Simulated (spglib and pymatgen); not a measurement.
Simulated powder pattern, Cu Kα, λ = 1.54184 Å (kinematic, ideal powder, no thermal factors, no anomalous dispersion; the 14 strongest lines at most, above 1 %, up to 2θ = 90°):

```csv
2θ (°),I/Imax (%)
13.86,100
17.16,93
20.12,90
25.57,70
25.86,30
29.78,69
29.89,41
30.54,36
31.37,29
31.59,24
32.20,53
37.03,28
47.50,28
47.92,28
```

**Question.** To which candidate does the pattern belong?
A. Pr2(SO4)3, C2/c (No. 15), a = 21.6320 Å, b = 6.7194 Å, c = 6.9708 Å, α = γ = 90.00°, β = 107.16°
B. Bi2(SO4)3, C2/c (No. 15), a = 17.3197 Å, b = 6.7870 Å, c = 8.2511 Å, α = γ = 90.00°, β = 101.54°
C. HfSO6, Pnma (No. 62), a = 11.3207 Å, b = 5.6798 Å, c = 6.8302 Å, α = β = γ = 90.00°
D. NaPrS2, I4₁/amd, origin choice 1 (No. 141), a = b = 5.7453 Å, c = 11.9506 Å, α = β = γ = 90.00°

**Answer.** A, Pr2(SO4)3, C2/c (No. 15), a = 21.6320 Å, b = 6.7194 Å, c = 6.9708 Å, α = γ = 90.00°, β = 107.16°

Other candidates: Bi2(SO4)3, DFT-relaxed, Materials Project mp-1195213; HfSO6, DFT-relaxed, Materials Project mp-725917; NaPrS2, DFT-relaxed, Materials Project mp-675199.

Coordinates from mp-1209756 of the Materials Project (computed, not measured). Worked out with spglib and pymatgen to 0.01 Å.
